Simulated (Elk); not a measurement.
**LaCr: which magnetic order is lowest**

Does LaCr prefer parallel or opposed moments, or none?

Method: LDA (Perdew-Wang); all-electron APW+lo, Dirac cores, scalar-relativistic bands, in Elk 11.2.3 (patched build).

### Step 1. The starting structure

The structure is cubic, space group Pm-3m (No. 221). The conventional cell has a = 3.545 Å, b = 3.545 Å, c = 3.545 Å, α = 90.00°, β = 90.00°, γ = 90.00°. Nearest to La lie 8 Cr at 3.07 Å. Nearest to Cr lie 8 La at 3.07 Å. invented: ScCo (Pm-3m) with La for Sc, Cr for Co. Farther neighbours are not listed.

The cell is a made-up one and need not be a known phase.

The settings of this session are not all sound (see the inputs), so it shows what such settings give, not the properties of the crystal.

### Step 2. Run 1 (ferro +)

The parallel start comes first: it fits the smallest cell, keeps the most symmetry and shows whether parallel moments form.

The last three numbers of an atom's line are a seed field in its sphere. It points against the wanted moment and shrinks by the factor reducebf each loop.

File elk.in:

```
tasks
  0

xctype
  3

rgkmax
  5.5

nempty
  20

swidth
  0.003

reducebf
  0.5

epsengy
  1e-05

maxscl
  100

lmaxi
  3

spinpol
  .true.

sppath
  './'

avec
  6.69999751869 0.00000000000 0.00000000000
  0.00000000000 6.69999751869 0.00000000000
  0.00000000000 0.00000000000 6.69999751869

atoms
  2
  'La.in'
  1
  0.5000000000 0.5000000000 0.5000000000   0.000000 0.000000 0.000000
  'Cr.in'
  1
  0.0000000000 0.0000000000 0.0000000000   0.000000 0.000000 -0.187500

ngridk
  4 4 4
```

Run with:

```
$ OMP_NUM_THREADS=2 elk
```

Numbers of over 12 decimals in the logs are rounded to 6 here.

The log of the run:

```text
Warning(gndstate): core states of species 1 leak from the muffin-tin :   0.2225118025E-03

--- INFO.OUT ---
┌─────────────────────────┐
│ Elk code version 11.2.3 │
└─────────────────────────┘

All units are atomic (Hartree, Bohr, etc.)

┌─────────────────────────────────────────────────┐
│ Ground-state run starting from atomic densities │
└─────────────────────────────────────────────────┘

Lattice vectors :
   6.699997519       0.000000000       0.000000000
   0.000000000       6.699997519       0.000000000
   0.000000000       0.000000000       6.699997519

Reciprocal lattice vectors :
  0.9377891991       0.000000000       0.000000000
   0.000000000      0.9377891991       0.000000000
   0.000000000       0.000000000      0.9377891991

Unit cell volume      :    300.7626658
Brillouin zone volume :   0.8247373814

Muffin-tin inner radius fraction :   0.1000000000E-01

Nuclei treated as point charges

Species : 1 (La)
 parameters loaded from : La.in
 name : lanthanum
 nuclear charge    :   -57.00000000
 electronic charge :    57.00000000
 atomic mass :    253209.2366
 muffin-tin radius :    2.800000000
 number of radial points in muffin-tin :    697
 inner part over the whole radius :   0.9810298256E-02
 number on inner part of muffin-tin    :    498
 approximate nuclear radius :   0.9226798129E-04
 number of mesh points to nuclear radius :    253
 atomic positions (lattice), magnetic fields (Cartesian) :
  1 :   0.00000000  0.00000000  0.00000000    0.00000000  0.00000000  0.00000000

Species : 2 (Cr)
 parameters loaded from : Cr.in
 name : chromium
 nuclear charge    :   -24.00000000
 electronic charge :    24.00000000
 atomic mass :    94783.09202
 muffin-tin radius :    2.400000000
 number of radial points in muffin-tin :    497
 inner part over the whole radius :   0.9857795597E-02
 number on inner part of muffin-tin    :    350
 approximate nuclear radius :   0.6987106690E-04
 number of mesh points to nuclear radius :    165
 atomic positions (lattice), magnetic fields (Cartesian) :
  1 :   0.50000000  0.50000000  0.50000000    0.00000000  0.00000000 -0.18750000

Total number of atoms per unit cell :    2
Total muffin-tin volume :    149.8581584
 ratio of muffin-tin to unit cell volume :   0.4982605070

Spin treatment :
 spin-polarised
 global magnetic field (Cartesian) :    0.000000000       0.000000000       0.000000000
 collinear magnetisation in z-direction

Number of Bravais lattice symmetries :   48
Number of crystal symmetries         :   48
Crystal has inversion symmetry
Real symmetric eigensolver will be used

k-point grid :      4     4     4
k-point offset :    0.000000000       0.000000000       0.000000000
k-point set is reduced with full crystal symmetry group
Total number of k-points :       10

Muffin-tin radius times maximum |G+k| :    5.500000000
 using average radius
Maximum |G+k| for APW functions       :    2.115384615
Maximum (1/2)|G+k|²                   :    2.237426036
Maximum |G| for potential and density :    12.00000000
Constant for pseudocharge density :    8
 order of it for each species :   15  15
 order of it for pair densities of each species (exact exchange by exxq0 0: 15) :    5   4
Radial integration step length :    1

G-vector grid sizes :     27    27    27
Number of G-vectors :     8733

Maximum angular momentum used for
 APW functions            :    8
 outer part of muffin-tin :    6
 inner part of muffin-tin :    3

Total nuclear charge    :   -81.00000000
Total core charge       :    56.00000000
Total valence charge    :    25.00000000
Total excess charge     :    0.000000000
Total electronic charge :    81.00000000

Effective Wigner radius, rₛ :   0.9606166263

Number of empty states         :     40
Total number of valence states :    106
Total number of core states    :     56

Third-order local-orbitals added for an l without core states : T
Total number of local-orbitals :     36

Exchange-correlation functional :      3     0     0
 Perdew-Wang/Ceperley-Alder, Phys. Rev. B 45, 13244 (1992)
 gradient requirement :    0
 local density approximation (LDA)

Smearing type :    3
 Fermi-Dirac
Smearing width :   0.3000000000E-02
Effective electronic temperature (K) :    947.3250744

Mixing type :    3
 Broyden mixing, J. Phys. A: Math. Gen. 17, L317 (1984)

Kohn-Sham potential initialised from atomic data

┌──────────────────────────────┐
│ Self-consistent loop started │
└──────────────────────────────┘

┌─────────────────┐
│ Loop number : 1 │
└─────────────────┘

Energies :
 Fermi                       :     0.254519
 sum of occupied eigenvalues :     -5852.3502209042
 electron kinetic            :      10135.949293985
 core electron kinetic       :      9988.7597056983
 Coulomb                     :     -19432.008822412
 Coulomb potential           :     -15668.501230026
 nuclear-nuclear             :     -973.63914200122
 electron-nuclear            :     -21272.881166973
 Hartree                     :      2814.5114865623
 Madelung                    :     -11597.758207399
 xc potential                :     -319.74892893847
 xc effective B-field        :    -0.28662259909461E-01
 external B-field            :      0.000000
 exchange                    :     -235.92149573702
 correlation                 :     -7.496593
 electron entropic           :    -0.36569697068348E-02
 total energy                :     -9539.4812738670
 (external B-field energy excluded from total)

Density of states at Fermi energy :    130.7512711
 (states/Hartree/unit cell)

Estimated indirect band gap :   0.1975042030E-02
 from k-point 10 to k-point 4
Estimated direct band gap   :   0.3945608540E-02
 at k-point 5

Charges :
 core                        :    56.00000000
 valence                     :    25.00000000
 interstitial                :    4.493685169
 muffin-tins (core leakage)
  species : 1 (La)
   atom 1                    :    55.68301279     (  0.2331775208E-03)
  species : 2 (Cr)
   atom 1                    :    20.82330204     ( -0.3576938903E-05)
 total in muffin-tins        :    76.50631483
 total calculated charge     :    80.99972482
 total charge                :    81.00000000
 error                       :   0.2751767513E-03

Moments :
 interstitial                :   0.2686675442
 muffin-tins
  species : 1 (La)
   atom 1                    :   0.1121246532
  species : 2 (Cr)
   atom 1                    :    1.211282702
 total in muffin-tins        :    1.323407356
 total moment                :    1.592074900

┌─────────────────┐
│ Loop number : 2 │
└─────────────────┘

Energies :
 Fermi                       :     0.252377
 sum of occupied eigenvalues :     -5852.3730640901
 electron kinetic            :      10136.570126059
 core electron kinetic       :      9988.8127300009
 Coulomb                     :     -19432.753031216
 Coulomb potential           :     -15668.905008404
 nuclear-nuclear             :     -973.63914200122
 electron-nuclear            :     -21273.976366641
 Hartree                     :      2814.8624774252
 Madelung                    :     -11598.300527015
 xc potential                :     -319.98078912386
 xc effective B-field        :    -0.37350109459739E-01
 external B-field            :      0.000000
 exchange                    :     -236.00934019236
 correlation                 :     -7.498725
 electron entropic           :    -0.33557693759641E-02
 total energy                :     -9539.6943266006
 (external B-field energy excluded from total)

Density of states at Fermi energy :    118.4650322
 (states/Hartree/unit cell)

Estimated indirect band gap :   0.2313939039E-02
 from k-point 5 to k-point 2
Estimated direct band gap   :   0.6177926136E-02
 at k-point 5

Charges :
 core                        :    56.00000000
 valence                     :    25.00000000
 interstitial                :    4.415589453
 muffin-tins (core leakage)
  species : 1 (La)
   atom 1                    :    55.57542859     (  0.2335211852E-03)
  species : 2 (Cr)
   atom 1                    :    21.00898196     ( -0.3576938918E-05)
 total in muffin-tins        :    76.58441055
 total calculated charge     :    80.99972309
 total charge                :    81.00000000
 error                       :   0.2769119712E-03

Moments :
 interstitial                :   0.2981620121
 muffin-tins
  species : 1 (La)
   atom 1                    :   0.1238908131
  species : 2 (Cr)
   atom 1                    :    1.388061060
 total in muffin-tins        :    1.511951873
 total moment                :    1.810113885

RMS change in Kohn-Sham potential (target) :   0.5315242506     (  0.1000000000E-05)
Absolute change in total energy (target)   :   0.2130527336     (  0.1000000000E-04)

[... loops 3 to 21 left out ...]

┌──────────────────┐
│ Loop number : 22 │
└──────────────────┘

Energies :
 Fermi                       :     0.309878
 sum of occupied eigenvalues :     -5848.0149851776
 electron kinetic            :      10145.110479956
 core electron kinetic       :      9989.1125712561
 Coulomb                     :     -19440.590073231
 Coulomb potential           :     -15668.914272202
 nuclear-nuclear             :     -973.63914200122
 electron-nuclear            :     -21289.858699637
 Hartree                     :      2822.9077684079
 Madelung                    :     -11606.132937130
 xc potential                :     -324.08484822180
 xc effective B-field        :    -0.126344
 external B-field            :      0.000000
 exchange                    :     -236.98149067895
 correlation                 :     -7.523977
 electron entropic           :    -0.30587999855783E-02
 total energy                :     -9539.9881201900
 (external B-field energy excluded from total)

Density of states at Fermi energy :    108.0074362
 (states/Hartree/unit cell)

Estimated indirect band gap :   0.1363271293E-02
 from k-point 9 to k-point 8
Estimated direct band gap   :   0.4949133095E-02
 at k-point 9

Charges :
 core                        :    56.00000000
 valence                     :    25.00000000
 interstitial                :    3.616336153
 muffin-tins (core leakage)
  species : 1 (La)
   atom 1                    :    54.80122303     (  0.2225118312E-03)
  species : 2 (Cr)
   atom 1                    :    22.58244082     ( -0.3576940090E-05)
 total in muffin-tins        :    77.38366385
 total calculated charge     :    80.99976183
 total charge                :    81.00000000
 error                       :   0.2381680949E-03

Moments :
 interstitial                :   0.2547747915
 muffin-tins
  species : 1 (La)
   atom 1                    :  -0.1657562808E-01
  species : 2 (Cr)
   atom 1                    :    2.702450231
 total in muffin-tins        :    2.685874603
 total moment                :    2.940649395

RMS change in Kohn-Sham potential (target) :   0.2655100403E-06 (  0.1000000000E-05)
Absolute change in total energy (target)   :   0.6996633601E-06 (  0.1000000000E-04)

Convergence targets achieved

┌──────────────────┐
│ Loop number : 23 │
└──────────────────┘

Energies :
 Fermi                       :     0.309878
 sum of occupied eigenvalues :     -5848.0149897137
 electron kinetic            :      10145.110477800
 core electron kinetic       :      9989.1125718609
 Coulomb                     :     -19440.590067929
 Coulomb potential           :     -15668.914274704
 nuclear-nuclear             :     -973.63914200122
 electron-nuclear            :     -21289.858686867
 Hartree                     :      2822.9077609393
 Madelung                    :     -11606.132930577
 xc potential                :     -324.08485017791
 xc effective B-field        :    -0.126343
 external B-field            :      0.000000
 exchange                    :     -236.98148940238
 correlation                 :     -7.523977
 electron entropic           :    -0.30587907667535E-02
 total energy                :     -9539.9881158139
 (external B-field energy excluded from total)

Density of states at Fermi energy :    108.0068515
 (states/Hartree/unit cell)

Estimated indirect band gap :   0.1363412550E-02
 from k-point 9 to k-point 8
Estimated direct band gap   :   0.4949171687E-02
 at k-point 9

Charges :
 core                        :    56.00000000
 valence                     :    25.00000000
 interstitial                :    3.616336452
 muffin-tins (core leakage)
  species : 1 (La)
   atom 1                    :    54.80122330     (  0.2225118025E-03)
  species : 2 (Cr)
   atom 1                    :    22.58244024     ( -0.3576939877E-05)
 total in muffin-tins        :    77.38366355
 total calculated charge     :    80.99976183
 total charge                :    81.00000000
 error                       :   0.2381687101E-03

Moments :
 interstitial                :   0.2547863879
 muffin-tins
  species : 1 (La)
   atom 1                    :  -0.1656796637E-01
  species : 2 (Cr)
   atom 1                    :    2.702440058
 total in muffin-tins        :    2.685872091
 total moment                :    2.940658479

┌──────────────────────────────┐
│ Self-consistent loop stopped │
└──────────────────────────────┘

Warning : core states of species 1 leak from the muffin-tin :   0.2225118025E-03

Wrote STATE.OUT
```

Wall time 79 s (2 threads of Intel Xeon Platinum 8375C at 2.90GHz (Ice Lake), shared host); peak memory 0.11 GiB; 2.4 min of CPU time.

Numbers from this step:

```yaml
density_of_states_at_the_fermi_level: 3.969 states/eV/cell
moment_between_the_spheres: 0.2548 μB
magnetization: 2.941 μB
final_state: ferromagnetic
largest_moment: 2.702 μB
```

After 23 cycles the largest moment stands at 2.70 μB.

[end of part 1 of 2]

[Logs and program files are shortened in this print: banners, set-up blocks, solver, clock and traceback lines can be left out without a mark of their own.]

[Logs are printed without paths, hosts, clocks, repeated set-up lines and the standing remarks that a program may print on its own settings, such as how far it seeks lower states.]

[Hosts, paths, dates, database ids (printed as entryN), source tags and the programs' standing remarks are cut or masked in the printed files.]

[Where a cell is said to come from a database of computed structures, the database is the Materials Project.]
